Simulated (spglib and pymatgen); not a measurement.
Simulated powder pattern, Cu Kα1, λ = 1.54056 Å (kinematic, ideal powder, no thermal factors, no anomalous dispersion; the 14 strongest lines at most, above 1 %, up to 2θ = 90°):

| 2θ (°) | I/Imax (%) |
|---|---|
| 12.28 | 16 |
| 28.10 | 35 |
| 30.27 | 61 |
| 30.57 | 23 |
| 30.97 | 32 |
| 31.59 | 100 |
| 33.92 | 65 |
| 36.46 | 69 |
| 36.80 | 68 |
| 49.06 | 24 |
| 51.32 | 18 |
| 52.10 | 19 |
| 53.24 | 18 |
| 54.73 | 15 |

Q: Pick the candidate that matches the pattern.
A) EuPd2, Fd-3m, origin choice 1 (No. 227), a = b = c = 7.7710 Å, α = β = γ = 90.00°
B) EuPd3, Pm-3m (No. 221), a = b = c = 4.1662 Å, α = β = γ = 90.00°
C) GePd, Pnma (No. 62), a = 5.7836 Å, b = 3.5493 Å, c = 6.2961 Å, α = β = γ = 90.00°
D) Eu3Pd2, R-3, hexagonal axes (No. 148), a = b = 9.1482 Å, c = 17.3132 Å, α = β = 90.00°, γ = 120.00°

A: D, Eu3Pd2, R-3, hexagonal axes (No. 148), a = b = 9.1482 Å, c = 17.3132 Å, α = β = 90.00°, γ = 120.00°

Other candidates: EuPd2, DFT-relaxed, Materials Project mp-1854; GePd, DFT-relaxed, Materials Project mp-1424; EuPd3, DFT-relaxed, Materials Project mp-636279.

The structure is the DFT-relaxed one (GGA, GGA+U or r2SCAN) of Materials Project entry mp-1105286. Worked out with spglib and pymatgen to 0.01 Å.
